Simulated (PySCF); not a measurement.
Gas-phase reaction: SnH2F2 + H2 → SnH2 + 2 HF

Computed with PySCF and rigid-rotor harmonic-oscillator thermochemistry at 1 bar. † marks an energy on the PBE0/def2-TZVP geometry and frequencies. CCSD(T) freezes the core. All species are closed-shell singlets. B3LYP is the form with VWN-RPA correlation. Sn: scalar-relativistic def2 core potential, no spin-orbit coupling. SnH2F2, SnH2: computed as isolated molecules; such fragments, hydroxides, amides, oligomers or adducts are transient or little studied in the gas. CCSD(T) isn't extrapolated to the basis-set limit; its ΔH°(298 K) is 168.3 kJ in def2-SVP and 167.8 kJ in def2-TZVPP. The harmonic model lacks anharmonicity and excited electronic states, which grow with temperature; levels with a mode under 35 cm⁻¹ are left out.

ΔH° and ΔS° at 298 K: B3LYP/def2-TZVP† 176 kJ, 154 J/K; BLYP/def2-TZVP† 177 kJ, 154 J/K; CCSD(T)/def2-SVP† 168 kJ, 154 J/K.

Problem. With the heat capacities included, give log10 K (1 bar) at 600, 800, 1000, 2000, 2500 K from B3LYP/def2-TZVP†, BLYP/def2-TZVP†, CCSD(T)/def2-SVP†.

Solution. 
| T (K) | B3LYP/def2-TZVP† | BLYP/def2-TZVP† | CCSD(T)/def2-SVP† |
|---|---|---|---|
| 600 | -7.3 | -7.4 | -6.7 |
| 800 | -3.6 | -3.6 | -3.1 |
| 1000 | -1.4 | -1.4 | -1.0 |
| 2000 | 2.8 | 2.8 | 3.0 |
| 2500 | 3.6 | 3.6 | 3.7 |
